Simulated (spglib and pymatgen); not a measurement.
Space group P6₃/mmc (No. 194); a = b = 3.3355 Å, c = 5.5091 Å, α = β = 90.00°, γ = 120.00°

```json
[
 {"atom": "In", "site": "2c", "symmetry": "-6m2", "x": "0.3333", "y": "0.6667", "z": "0.2500"}
]
```

Do the factor-group analysis of the Γ-point phonons.

Point group 6/mmm, 2 atoms in the primitive cell, 6 modes. Γ = B1g + E2g + A2u + E1u. Acoustic: A2u + E1u. IR active: none. Raman active: E2g. Silent: B1g. (Labels as in phonopy's character tables, standard setting.)

Structure: Materials Project mp-973111, relaxed with DFT. (spglib and pymatgen; tolerance 0.01 Å.)
